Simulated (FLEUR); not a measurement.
**Fixed-spin-moment curve of ScCo with FLEUR**

Wanted: E(M) for ScCo, with its minima.

Method: PBE; all-electron FLAPW, Dirac cores, scalar-relativistic bands, in FLEUR MaX-R8.1.

## Step 1: Starting point

It takes space group Pm-3m (No. 221, cubic). The conventional cell has a = 3.145 Å, b = 3.145 Å, c = 3.145 Å, α = 90.00°, β = 90.00°, γ = 90.00°. Nearest to Sc lie 8 Co at 2.72 Å. Co has 8 Sc at 2.72 Å nearest. Farther neighbours are not listed.

As a file:

```cif
data_structure
_symmetry_space_group_name_H-M 'Pm-3m'
_symmetry_Int_Tables_number 221
_cell_length_a 3.1450
_cell_length_b 3.1450
_cell_length_c 3.1450
_cell_angle_alpha 90.000
_cell_angle_beta 90.000
_cell_angle_gamma 90.000
_cell_volume 31.11
loop_
_atom_site_label
_atom_site_type_symbol
_atom_site_symmetry_multiplicity
_atom_site_Wyckoff_symbol
_atom_site_fract_x
_atom_site_fract_y
_atom_site_fract_z
_atom_site_occupancy
Sc1 Sc 1 b 0.50000 0.50000 0.50000 1
Co1 Co 1 a 0.00000 0.00000 0.00000 1
```

## Step 2: Unconstrained state

The free run tells which range of moments is worth scanning.

inpgen writes inp.xml from crystal.txt; cutoffs, mixing, functional, smearing and local orbitals are then set in the file. The k list default-1 (kpts.xml, not shown) is a Γ-centred 10×10×10 mesh; where the ranks do not divide the number of points, some are split in two of half the weight.

Input file inp.xml:

```
<?xml version="1.0" encoding="UTF-8" standalone="no"?>
<fleurInput fleurInputVersion="0.39">
   <comment>
      ScCo
   </comment>
   <calculationSetup>
      <cutoffs Kmax="3.6" Gmax="10.8" GmaxXC="10.8" numbands="0"/>
      <scfLoop itmax="120" minDistance="0.00002" maxIterBroyd="15" imix="Anderson" alpha="0.05" precondParam="0.0" spinf="2.0" sdNocoIR="T"/>
      <coreElectrons ctail="T" frcor="F" kcrel="0" coretail_lmax="0"/>
      <xcFunctional name="pbe" relativisticCorrections="F"/>
      <magnetism jspins="2"/>
      <soc l_soc="F" theta="0.0" phi="0.0" spav="F"/>
      <expertModes spex="0" secvar="F"/>
      <geometryOptimization l_f="F" forcealpha="1.0" forcemix="BFGS" epsdisp="0.00001" epsforce="0.00001"/>
      <ldaU l_linMix="F" mixParam="0.05" spinf="1.0"/>
   </calculationSetup>
   <cell>
      <bzIntegration valenceElectrons="28.0" mode="hist" fermiSmearingEnergy="0.00183747">
         <kPointListSelection listName="default-1"/>
         <xi:include xmlns:xi="http://www.w3.org/2001/XInclude" href="kpts.xml"> </xi:include>
      </bzIntegration>
      <xi:include xmlns:xi="http://www.w3.org/2001/XInclude" href="sym.xml"> </xi:include>
      <bulkLattice scale="1.0">
         <bravaisMatrix>
            <row-1>    5.9431886618669996     0.0000000000000000     0.0000000000000000</row-1>
            <row-2>    0.0000000000000000     5.9431886618669996     0.0000000000000000</row-2>
            <row-3>    0.0000000000000000     0.0000000000000000     5.9431886618669996</row-3>
         </bravaisMatrix>
      </bulkLattice>
   </cell>
   <atomSpecies>
      <species name="Scandium (Sc)" element="Sc" atomicNumber="21">
         <mtSphere radius="2.51" gridPoints="829" logIncrement="0.015"/>
         <atomicCutoffs lmax="10" lnonsphr="8"/>
         <electronConfig flipSpins="F">
            <coreConfig>(1s1/2) (2s1/2) (2p1/2) (2p3/2)</coreConfig>
            <valenceConfig>(3s1/2) (3p1/2) (3p3/2) (4s1/2) (3d3/2) (3d5/2)</valenceConfig>
            <stateOccupation state="(3d3/2)" spinUp="0.200000" spinDown="0.200000"/>
            <stateOccupation state="(3d5/2)" spinUp="0.300000" spinDown="0.300000"/>
         </electronConfig>
         <energyParameters s="4" p="4" d="3" f="4"/>
         <lo type="SCLO" l="0" n="3" eDeriv="0"/>
         <lo type="SCLO" l="1" n="3" eDeriv="0"/>
      </species>
      <species name="Cobalt (Co2.000" element="Co" atomicNumber="27">
         <mtSphere radius="2.51" gridPoints="829" logIncrement="0.015"/>
         <atomicCutoffs lmax="10" lnonsphr="8"/>
         <electronConfig flipSpins="F">
            <coreConfig>(1s1/2) (2s1/2) (2p1/2) (2p3/2)</coreConfig>
            <valenceConfig>(3s1/2) (3p1/2) (3p3/2) (4s1/2) (3d3/2) (3d5/2)</valenceConfig>
            <stateOccupation state="(3d3/2)" spinUp="1.5" spinDown="1.3"/>
            <stateOccupation state="(3d5/2)" spinUp="3.0" spinDown="1.2"/>
         </electronConfig>
         <energyParameters s="4" p="4" d="3" f="4"/>
         <lo type="SCLO" l="0" n="3" eDeriv="0"/>
         <lo type="SCLO" l="1" n="3" eDeriv="0"/>
      </species>
   </atomSpecies>
   <atomGroups>
      <atomGroup species="Scandium (Sc)">
         <relPos label="                   1">1.000/2.000 1.000/2.000 1.000/2.000</relPos>
         <force calculate="T" relaxXYZ="TTT"/>
      </atomGroup>
      <atomGroup species="Cobalt (Co2.000">
         <relPos label="                   2">.0000000000 .0000000000 .0000000000</relPos>
         <force calculate="T" relaxXYZ="TTT"/>
      </atomGroup>
   </atomGroups>
   <output dos="F" band="F" slice="F">
      <bandDOS minEnergy="-.5*Htr" maxEnergy="0.5*Htr" sigma="0.015" storeEVData="T"/>
      <plotting iplot="0" polar="F">
         <plot TwoD="T" vec1="  1.0  0.0  0.0" vec2="  0.0  1.0  0.0" vec3="  0.0  0.0  1.0" zero="  0.0  0.0  0.0" file="plot"/>
      </plotting>
      <moessbauerParams electricFieldGradient="F" isomerShift="F" coreHyperfine="F" valenceHyperfine="F"/>
   </output>
</fleurInput>
```

Input file crystal.txt:

```
ScCo
&input film=F cartesian=F /
3.14500000000  0.00000000000  0.00000000000
0.00000000000  3.14500000000  0.00000000000
0.00000000000  0.00000000000  3.14500000000
1.8897261246
1.0 1.0 1.0

2
21 0.50000000000  0.50000000000  0.50000000000
27 0.00000000000  0.00000000000  0.00000000000 : 2.000

&kpt div1=10 div2=10 div3=10 gamma=T /
```

Started as:

```bash
$ OMP_NUM_THREADS=1 inpgen -f crystal.txt > inpgen.log  # inp.xml is then edited as shown
$ OMP_NUM_THREADS=1 mpirun -n 4 fleur_MPI > fleur.log
```

Output:

```text
Welcome to FLEUR        (www.flapw.de)
      MaX-Release 8.1          (www.max-centre.eu)

 ========== k-point set info ==========
 Selected k-point list: default-1
 k-point list type: mesh
 10 x 10 x 10
 Number of k points: 56

 ------------Calculation Setup---------------------------
 Number of MPI-tasks      :            4
 Number of PE/node        :            4
 Number of OMP-threads    :            1
 k-points in parallel     :            4
 pe's per k-point         :            1
 No of k-point loops      :           14
 Eigenvalue solver        :       lapack
 Number of basis functions:          186
 Approximate size of matrices (H+S) per k-point:         0.001 GB
 --------------------------------------------------------
 Iteration:     1   Distance:      28.64670253 me/bohr^3
 Iteration:     2   Distance:      23.34934469 me/bohr^3
 Iteration:     3   Distance:      17.90208339 me/bohr^3
 Iteration:     4   Distance:      16.94354735 me/bohr^3
 Iteration:     5   Distance:       5.67409864 me/bohr^3
 Iteration:     6   Distance:      10.84603679 me/bohr^3
 Iteration:     7   Distance:       4.55757478 me/bohr^3
 Iteration:     8   Distance:       5.06479292 me/bohr^3
 Iteration:     9   Distance:       4.42900113 me/bohr^3
 Iteration:    10   Distance:       3.57089919 me/bohr^3
[... 13 iterations left out ...]
 Iteration:    24   Distance:       0.00201068 me/bohr^3
 Iteration:    25   Distance:       0.00379723 me/bohr^3
 Iteration:    26   Distance:       0.00099614 me/bohr^3
 Iteration:    27   Distance:       0.00063244 me/bohr^3
 Iteration:    28   Distance:       0.00007868 me/bohr^3
 Iteration:    29   Distance:       0.00015646 me/bohr^3
 Iteration:    30   Distance:       0.00015201 me/bohr^3
 Iteration:    31   Distance:       0.00014783 me/bohr^3
 Iteration:    32   Distance:       0.00003651 me/bohr^3
 Iteration:    33   Distance:       0.00001842 me/bohr^3

 ********************************************************************
 Run finished successfully
 Stop message:
   all done
 ********************************************************************

--- out.xml (last complete iteration) ---
<iteration numberForCurrentRun="   33" overallNumber="   33">
         <energyParameters units="Htr">
            <atomicEP atomType="1" spin="1" branch="4s" branchLowest="-1.47" branchHighest="2.09" value="0.2197554186"/>
            <atomicEP atomType="1" spin="1" branch="4p" branchLowest="-0.65" branchHighest="2.56" value="0.3264516681"/>
            <atomicEP atomType="1" spin="1" branch="3d" branchLowest="-9.99" branchHighest="0.61" value="0.3439999110"/>
            <atomicEP atomType="1" spin="1" branch="4f" branchLowest="-9.99" branchHighest="2.84" value="0.5998986580"/>
            <loAtomicEP atomType="1" spin="1" branch="3s" branchLowest="-16.90" branchHighest="-1.47" value="-1.4981539410"/>
            <loAtomicEP atomType="1" spin="1" branch="3p" branchLowest="-13.74" branchHighest="-0.65" value="-0.7142571239"/>
            <atomicEP atomType="2" spin="1" branch="4s" branchLowest="-3.18" branchHighest="1.31" value="0.1843810779"/>
            <atomicEP atomType="2" spin="1" branch="4p" branchLowest="-1.83" branchHighest="1.84" value="0.3246409921"/>
            <atomicEP atomType="2" spin="1" branch="3d" branchLowest="-9.99" branchHighest="0.33" value="0.2496248649"/>
            <atomicEP atomType="2" spin="1" branch="4f" branchLowest="-9.99" branchHighest="3.09" value="0.6441665444"/>
            <loAtomicEP atomType="2" spin="1" branch="3s" branchLowest="-32.45" branchHighest="-3.18" value="-3.1835198876"/>
            <loAtomicEP atomType="2" spin="1" branch="3p" branchLowest="-27.70" branchHighest="-1.83" value="-1.8351949816"/>
            <atomicEP atomType="1" spin="2" branch="4s" branchLowest="-1.47" branchHighest="2.09" value="0.2090499682"/>
            <atomicEP atomType="1" spin="2" branch="4p" branchLowest="-0.65" branchHighest="2.55" value="0.3152962018"/>
            <atomicEP atomType="1" spin="2" branch="3d" branchLowest="-9.99" branchHighest="0.61" value="0.3366657109"/>
            <atomicEP atomType="1" spin="2" branch="4f" branchLowest="-9.99" branchHighest="2.84" value="0.5882945968"/>
            <loAtomicEP atomType="1" spin="2" branch="3s" branchLowest="-16.90" branchHighest="-1.47" value="-1.5011812464"/>
            <loAtomicEP atomType="1" spin="2" branch="3p" branchLowest="-13.74" branchHighest="-0.65" value="-0.7174584539"/>
            <atomicEP atomType="2" spin="2" branch="4s" branchLowest="-3.16" branchHighest="1.32" value="0.1819641251"/>
            <atomicEP atomType="2" spin="2" branch="4p" branchLowest="-1.81" branchHighest="1.85" value="0.3205781523"/>
            <atomicEP atomType="2" spin="2" branch="3d" branchLowest="-9.99" branchHighest="0.35" value="0.2623386931"/>
            <atomicEP atomType="2" spin="2" branch="4f" branchLowest="-9.99" branchHighest="3.10" value="0.6388664960"/>
            <loAtomicEP atomType="2" spin="2" branch="3s" branchLowest="-32.44" branchHighest="-3.16" value="-3.1660072724"/>
            <loAtomicEP atomType="2" spin="2" branch="3p" branchLowest="-27.70" branchHighest="-1.81" value="-1.8181211975"/>
         </energyParameters>
         <bandgap value="0.0094137514" units="eV"/>
         <sumValenceSingleParticleEnergies value="-21.8335983930" units="Htr"/>
         <FermiEnergy value="0.2917111884" units="Htr"/>
         <valenceDensity>
            <mtCharges spin="1">
               <mtCharge atomType="1" total="4.6734568" s="1.1187119" p="3.0672132" d="0.4721284" f="0.0122512"/>
               <mtCharge atomType="2" total="8.4409842" s="1.2910375" p="3.1839923" d="3.9584921" f="0.0055957"/>
            </mtCharges>
            <mtCharges spin="2">
               <mtCharge atomType="1" total="4.7861832" s="1.1242653" p="3.0819407" d="0.5635233" f="0.0134203"/>
               <mtCharge atomType="2" total="8.0663375" s="1.2830667" p="3.2154566" d="3.5594866" f="0.0062783"/>
            </mtCharges>
            <spinDependentCharge spin="1" total="14.0862414" interstitial="0.9718004" mtSpheres="13.1144410"/>
            <spinDependentCharge spin="2" total="13.9137586" interstitial="1.0612378" mtSpheres="12.8525207"/>
            <totalCharge value="28.0000000000"/>
         </valenceDensity>
         <coreStates atomType="     1" atomicNumber=" 21" spin="1" kinEnergy="    357.4562976673" eigValSum="   -219.1597665843" lostElectrons=" 0.000000">
            <state n="1" l="0" j="0.5" energy="-161.0410563056" weight="1.0000000000"/>
            <state n="2" l="0" j="0.5" energy="-16.9022691132" weight="1.0000000000"/>
            <state n="2" l="1" j="0.5" energy="-13.8525131675" weight="1.0000000000"/>
            <state n="2" l="1" j="1.5" energy="-13.6819639990" weight="2.0000000000"/>
         </coreStates>
         <coreStates atomType="     1" atomicNumber=" 21" spin="2" kinEnergy="    357.4488220762" eigValSum="   -219.1625626597" lostElectrons=" 0.000000">
            <state n="1" l="0" j="0.5" energy="-161.0411775611" weight="1.0000000000"/>
            <state n="2" l="0" j="0.5" energy="-16.9030096531" weight="1.0000000000"/>
            <state n="2" l="1" j="0.5" energy="-13.8531516439" weight="1.0000000000"/>
            <state n="2" l="1" j="1.5" energy="-13.6826119008" weight="2.0000000000"/>
         </coreStates>
         <coreStates atomType="     2" atomicNumber=" 27" spin="1" kinEnergy="    624.9127941696" eigValSum="   -393.9758606114" lostElectrons=" 0.000000">
            <state n="1" l="0" j="0.5" energy="-278.4032018421" weight="1.0000000000"/>
            <state n="2" l="0" j="0.5" energy="-32.4486436722" weight="1.0000000000"/>
            <state n="2" l="1" j="0.5" energy="-28.0711716761" weight="1.0000000000"/>
            <state n="2" l="1" j="1.5" energy="-27.5264217105" weight="2.0000000000"/>
         </coreStates>
         <coreStates atomType="     2" atomicNumber=" 27" spin="2" kinEnergy="    624.9955246647" eigValSum="   -393.9493223777" lostElectrons=" 0.000000">
            <state n="1" l="0" j="0.5" energy="-278.4032901507" weight="1.0000000000"/>
            <state n="2" l="0" j="0.5" energy="-32.4404440166" weight="1.0000000000"/>
            <state n="2" l="1" j="0.5" energy="-28.0651582674" weight="1.0000000000"/>
            <state n="2" l="1" j="1.5" energy="-27.5202149715" weight="2.0000000000"/>
         </coreStates>
         <allElectronCharges>
            <spinDependentCharge spin="1" total="24.0862414" interstitial="0.9718004" mtSpheres="23.1144410"/>
            <spinDependentCharge spin="2" total="23.9137586" interstitial="1.0612378" mtSpheres="22.8525207"/>
            <totalCharge value="47.9999999990"/>
         </allElectronCharges>
         <magneticMomentsInMTSpheres units="muBohr">
            <globalMagMoment atomType="1" vec="0.00000   0.00000  -0.11273"/>
            <localMagMoment atomType="1" vec="0.00000   0.00000  -0.11273"/>
            <globalMagMoment atomType="2" vec="0.00000   0.00000   0.37465"/>
            <localMagMoment atomType="2" vec="0.00000   0.00000   0.37465"/>
         </magneticMomentsInMTSpheres>
         <moessbauerParams unitsHFF="kG" unitsIS="e/bohr^3" unitsEFG="Htr/bohr^2">
         </moessbauerParams>
         <totalEnergy value="    -2157.7319581511" units="Htr">
            <sumOfEigenvalues value="    -1248.0811106261">
               <coreElectrons value="-1226.2475122331"/>
               <valenceElectrons value="-21.8335983930"/>
            </sumOfEigenvalues>
            <densityCoulombPotentialIntegral value="-3304.8795196117"/>
            <densityEffectivePotentialIntegral value="-3433.0507728013"/>
            <chargeDenXCDenIntegral value="-98.8108046318"/>
            <FockExchangeEnergyValence value="0.0000000000"/>
            <FockExchangeEnergyCore value="0.0000000000"/>
            <atomTypeDependentContributions atomType="1">
               <electronNucleiInteractionDifferentMTs value="904.5186195775"/>
               <MadelungTerm value="-9.0176927684"/>
            </atomTypeDependentContributions>
            <atomTypeDependentContributions atomType="2">
               <electronNucleiInteractionDifferentMTs value="1671.0330019805"/>
               <MadelungTerm value="-6.8817415623"/>
            </atomTypeDependentContributions>
            <tkbTimesEntropy value="0.0003387974"/>
            <freeEnergy value="-2157.7322969485"/>
            <extrapolationTo0K value="-2157.7321275498"/>
         </totalEnergy>
         <densityConvergence units="me/bohr^3">
            <chargeDensity spin="1" distance="0.0000118695"/>
            <chargeDensity spin="2" distance="0.0000107389"/>
            <overallChargeDensity distance="0.0000131591"/>
            <spinDensity distance="0.0000184189"/>
         </densityConvergence>
      </iteration>
```

Run time: 18 s. Hardware: 4 MPI ranks of Intel Xeon 6975P-C (Granite Rapids), shared host; peak memory 0.27 GiB; 70 s of CPU time.

Numbers from this step:

| Item | Value |
| --- | --- |
| free energy | -58714.8869 eV |
| program's band gap on this mesh (in a metal only a level spacing) | 0.009414 eV |
| magnetization | 0.1725 μB |
| final state | ferromagnetic, with opposed induced moments |
| largest moment | 0.3746 μB |

After 33 cycles the largest moment stands at 0.375 μB.

## Step 3: No spin polarisation

inp.xml, as its differences from that of step 2:

```diff
@@ -10,3 +10,3 @@
       <xcFunctional name="pbe" relativisticCorrections="F"/>
-      <magnetism jspins="2"/>
+      <magnetism jspins="1"/>
       <soc l_soc="F" theta="0.0" phi="0.0" spav="F"/>
@@ -44,3 +44,3 @@
       </species>
-      <species name="Cobalt (Co2.000" element="Co" atomicNumber="27">
+      <species name="Cobalt (Co)" element="Co" atomicNumber="27">
          <mtSphere radius="2.51" gridPoints="829" logIncrement="0.015"/>
@@ -50,4 +50,4 @@
             <valenceConfig>(3s1/2) (3p1/2) (3p3/2) (4s1/2) (3d3/2) (3d5/2)</valenceConfig>
-            <stateOccupation state="(3d3/2)" spinUp="1.5" spinDown="1.3"/>
-            <stateOccupation state="(3d5/2)" spinUp="3.0" spinDown="1.2"/>
+            <stateOccupation state="(3d3/2)" spinUp="1.400000" spinDown="1.400000"/>
+            <stateOccupation state="(3d5/2)" spinUp="2.100000" spinDown="2.100000"/>
          </electronConfig>
@@ -63,3 +63,3 @@
       </atomGroup>
-      <atomGroup species="Cobalt (Co2.000">
+      <atomGroup species="Cobalt (Co)">
          <relPos label="                   2">.0000000000 .0000000000 .0000000000</relPos>
```

crystal.txt, as its differences from that of step 2:

```diff
@@ -10,3 +10,3 @@
 21 0.50000000000  0.50000000000  0.50000000000
-27 0.00000000000  0.00000000000  0.00000000000 : 2.000
+27 0.00000000000  0.00000000000  0.00000000000
```

Output:

```text
[banner, memory and clock lines left out]
Welcome to FLEUR        (www.flapw.de)
      MaX-Release 8.1          (www.max-centre.eu)

 ========== k-point set info ==========
 Selected k-point list: default-1
 k-point list type: mesh
 10 x 10 x 10
 Number of k points: 56

 [... set-up left out ...]
 Iteration:     1   Distance:      30.29394231 me/bohr^3
 Iteration:     2   Distance:      14.61839663 me/bohr^3
 Iteration:     3   Distance:      13.96649348 me/bohr^3
 Iteration:     4   Distance:       8.39627138 me/bohr^3
 Iteration:     5   Distance:       8.87219775 me/bohr^3
 Iteration:     6   Distance:       3.79227313 me/bohr^3
 Iteration:     7   Distance:       1.09094830 me/bohr^3
 Iteration:     8   Distance:       2.47897190 me/bohr^3
[... lines left out ...]
 Iteration:    14   Distance:       0.00279612 me/bohr^3
 Iteration:    15   Distance:       0.00057921 me/bohr^3
 Iteration:    16   Distance:       0.00009448 me/bohr^3
 Iteration:    17   Distance:       0.00007969 me/bohr^3
 Iteration:    18   Distance:       0.00002787 me/bohr^3
 Iteration:    19   Distance:       0.00000523 me/bohr^3

 ********************************************************************
 Run finished successfully
 Stop message:
   all done
 ********************************************************************

--- out.xml (last complete iteration) ---
<iteration numberForCurrentRun="   19" overallNumber="   19">
         [... left out ...]
         <bandgap value="0.0138029955" units="eV"/>
         <sumValenceSingleParticleEnergies value="-21.8364786217" units="Htr"/>
         <FermiEnergy value="0.2953123347" units="Htr"/>
         [... left out ...]
         <totalEnergy value="    -2157.7317173373" units="Htr">
            <sumOfEigenvalues value="    -1248.0911281496">
               <coreElectrons value="-1226.2546495279"/>
               <valenceElectrons value="-21.8364786217"/>
            </sumOfEigenvalues>
         [... left out ...]
            <freeEnergy value="-2157.7321143342"/>
            <extrapolationTo0K value="-2157.7319158357"/>
         </totalEnergy>
         <densityConvergence units="me/bohr^3">
            <chargeDensity spin="1" distance="0.0000052311"/>
         </densityConvergence>
      </iteration>
```

Wall time 7.4 s (4 MPI ranks); peak memory 0.24 GiB.

Numbers from this step:

* free energy: -58714.8820 eV
* program's band gap on this mesh (in a metal only a level spacing): 0.01380 eV
* final state: non-magnetic (no spin polarisation)

Its energy lies +5.0 meV a cell from the free run's.

[end of part 1 of 2]

[Logs and program files are shortened in this print: banners, set-up blocks, solver, clock and traceback lines can be left out without a mark of their own.]

[Logs are printed without paths, hosts, clocks, repeated set-up lines and the standing remarks that a program may print on its own settings, such as how far it seeks lower states.]

[Hosts, paths, dates, database ids (printed as entryN), source tags and the programs' standing remarks are cut or masked in the printed files.]

[Where a cell is said to come from a database of computed structures, the database is the Materials Project.]
